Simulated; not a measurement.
Dissociation curve of CSe, singlet.

Computed with FIC MRCISD+Q on CASSCF(10,8)/cc-pVTZ, cores with 3d frozen.

Relative to R = 1.69 Å, what are the energies at R = 1.24, 1.44, 1.57, 2.70 Å?

233.8 kcal/mol at 1.24 Å, 49.3 kcal/mol at 1.44 Å, 9.5 kcal/mol at 1.57 Å, 102.6 kcal/mol at 2.70 Å.

The natural occupations jump between 3.36 and 3.71 Å in the active space behind MRCISD+Q.
